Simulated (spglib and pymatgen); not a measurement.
# Lu3Co11B4 in P6/mmm

Space group P6/mmm (No. 191); a = b = 4.989 Å, c = 9.787 Å, α = β = 90.00°, γ = 120.00°

```json
[
 {"atom": "Lu", "site": "1a", "symmetry": "6/mmm", "x": "0.0000", "y": "0.0000", "z": "0.0000"},
 {"atom": "Lu", "site": "2e", "symmetry": "6mm", "x": "0.0000", "y": "0.0000", "z": "0.3413"},
 {"atom": "Co", "site": "2c", "symmetry": "-6m2", "x": "0.3333", "y": "0.6667", "z": "0.0000"},
 {"atom": "Co", "site": "3g", "symmetry": "mmm", "x": "0.5000", "y": "0.5000", "z": "0.5000"},
 {"atom": "Co", "site": "6i", "symmetry": "2mm", "x": "0.5000", "y": "0.5000", "z": "0.2016"},
 {"atom": "B", "site": "4h", "symmetry": "3m.", "x": "0.3333", "y": "0.6667", "z": "0.3494"}
]
```

Question: List all atoms of the conventional cell.

Answer: 18 atoms, in fractional coordinates:

```
atom       x       y       z
----  ------  ------  ------
Lu    0.0000  0.0000  0.0000
Lu    0.0000  0.0000  0.3413
Lu    0.0000  0.0000  0.6587
Co    0.3333  0.6667  0.0000
Co    0.6667  0.3333  0.0000
Co    0.0000  0.5000  0.5000
Co    0.5000  0.0000  0.5000
Co    0.5000  0.5000  0.5000
Co    0.0000  0.5000  0.2016
Co    0.0000  0.5000  0.7984
Co    0.5000  0.0000  0.2016
Co    0.5000  0.0000  0.7984
Co    0.5000  0.5000  0.2016
Co    0.5000  0.5000  0.7984
B     0.3333  0.6667  0.3494
B     0.3333  0.6667  0.6506
B     0.6667  0.3333  0.3494
B     0.6667  0.3333  0.6506
```

The structure is the DFT-relaxed one (GGA, GGA+U or r2SCAN) of Materials Project entry mp-1188111. (spglib and pymatgen; tolerance 0.01 Å.)
